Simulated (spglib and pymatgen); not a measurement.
Simulated powder pattern, Cu Kα, λ = 1.54184 Å (kinematic, ideal powder, no thermal factors, no anomalous dispersion; the 14 strongest lines at most, above 1 %, up to 2θ = 90°):

```tsv
2θ (°)	I/Imax (%)
12.92	22
21.17	14
24.88	88
30.12	66
39.45	42
43.11	100
50.41	13
53.48	18
59.85	22
62.61	16
68.45	13
71.03	23
79.04	33
84.42	12
```

Q: Pick the candidate that matches the pattern.
(A) YbTlSe2, R-3m, hexagonal axes (No. 166), a = b = 4.2636 Å, c = 21.2939 Å, α = β = 90.00°, γ = 120.00°
(B) YbPrSe3, Cmcm (No. 63), a = 4.1454 Å, b = 14.5346 Å, c = 9.3009 Å, α = β = γ = 90.00°
(C) YbCdNi4, F-43m (No. 216), a = b = c = 6.9056 Å, α = β = γ = 90.00°
(D) Yb2CdSe4, Fd-3m, origin choice 1 (No. 227), a = b = c = 11.8697 Å, α = β = γ = 90.00°

A: D, Yb2CdSe4, Fd-3m, origin choice 1 (No. 227), a = b = c = 11.8697 Å, α = β = γ = 90.00°

Other candidates: YbPrSe3, DFT-relaxed, Materials Project mp-11786; YbTlSe2, DFT-relaxed, Materials Project mp-570118; YbCdNi4, DFT-relaxed, Materials Project mp-1077738.

Structure: Materials Project mp-8268, relaxed with DFT. By spglib and pymatgen, symprec 0.01 Å.
